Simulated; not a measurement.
Gas-phase reaction in SMILES: C1=C[SiH2]CC[SiH2]1 -> [SiH3]CC#CC[SiH3]
Structures are relaxed separately at B3LYP-D3(BJ)/def2-TZVP, one conformer each, not searched for the lowest. Frequencies are from the program.

Quantity: isomerisation energy (enthalpy at 298 K, with B3LYP-D3(BJ) rigid-rotor harmonic-oscillator terms), in kcal/mol. Correlated levels leave the core frozen unless marked. No spin-orbit coupling. No relativistic terms. CBS marks a two-point X^-3 extrapolation of the correlation energy; Hartree-Fock from the larger set.

```csv
level,program,isomerisation energy (kcal/mol)
HF/cc-pV(Q+d)Z,unnamed code,28.8
BHLYP/def2-TZVPD,unnamed code,32.7
HSE06-D3(BJ)/def2-TZVPD,unnamed code + dftd3,38.0
wB97X-V/def2-TZVPD,unnamed code,37.0
MP2/aug-cc-pV(D+d)Z,unnamed code,35.0
SCS-MP2/cc-pVTZ,unnamed code,32.0
```

**Question.** What does CCSD(T)/CBS(cc-pV(T+d)Z,cc-pV(Q+d)Z) give?

**Answer.** 36.3 kcal/mol
